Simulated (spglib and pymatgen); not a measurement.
Space group R-3m, hexagonal axes (No. 166); a = b = 4.0714 Å, c = 19.4052 Å, α = β = 90.00°, γ = 120.00°

```
atom  site  symmetry       x       y       z
----  ----  --------  ------  ------  ------
Li      3b       -3m  0.0000  0.0000  0.5000
Tb      3a       -3m  0.0000  0.0000  0.0000
Se      6c        3m  0.0000  0.0000  0.2489
```

In the conventional cell, repeated periodically, the Tb atom at (0.0000, 0.0000, 0.0000) of the first cell is replaced by Sc; no atom relaxes.

Problem. Give the symmetry of the changed crystal and its independent sites.

Solution. Trigonal, point group -3m (order 12, from 12), Pearson symbol hP12. Sites in one of the equivalent settings:

Space group P-3m1 (No. 164); a = b = 4.071 Å, c = 19.405 Å, α = β = 90.00°, γ = 120.00°

| atom | site | symmetry | x | y | z |
|---|---|---|---|---|---|
| Li | 2d | 3m. | 0.3333 | 0.6667 | 0.1667 |
| Sc | 1a | -3m. | 0.0000 | 0.0000 | 0.0000 |
| Se | 2d | 3m. | 0.6667 | 0.3333 | 0.0844 |
| Se | 2c | 3m. | 0.0000 | 0.0000 | 0.2489 |
| Tb | 2d | 3m. | 0.6667 | 0.3333 | 0.3333 |
| Li | 1b | -3m. | 0.0000 | 0.0000 | 0.5000 |
| Se | 2d | 3m. | 0.3333 | 0.6667 | 0.4178 |

The structure is the DFT-relaxed one (GGA, GGA+U or r2SCAN) of Materials Project entry mp-15793. Worked out with spglib and pymatgen to 0.01 Å.
